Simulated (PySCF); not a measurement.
Gas-phase reaction: SnH3F + 2 SnF2 + 2 F2 ⇌ 3 SnHF3

Method: PySCF energies (xtb for GFN2) plus ideal-gas RRHO corrections (1 bar). † marks an energy on the PBE0/def2-TZVP geometry and frequencies; other levels use their own. All species are closed-shell singlets. Sn: scalar-relativistic def2 core potential, no spin-orbit coupling. SnH3F, SnHF3: computed as isolated molecules; such fragments, hydroxides, amides, oligomers or adducts are transient or little studied in the gas. The harmonic model lacks anharmonicity and excited electronic states, which grow with temperature; levels with a mode under 35 cm⁻¹ are left out.

```
level              ΔE electronic, kJ  ΔH°(298 K), kJ  ΔS°(298 K), J/K  ΔG°(1800 K), kJ
-----------------  -----------------  --------------  ---------------  ---------------
GFN2-xTB                        -461            -460             -253              -56
HF/def2-TZVP†                  -1266           -1257             -295             -766
M06-2X/def2-TZVP†              -1251           -1242             -295             -750
PBE/def2-TZVP†                 -1063           -1054             -295             -563
PBE0/def2-TZVP                 -1136           -1128             -295             -636
r2SCAN/def2-TZVP†              -1161           -1152             -295             -660
```
ΔH° is lowest at HF/def2-TZVP† and highest at GFN2-xTB. No reference value is set beside these.
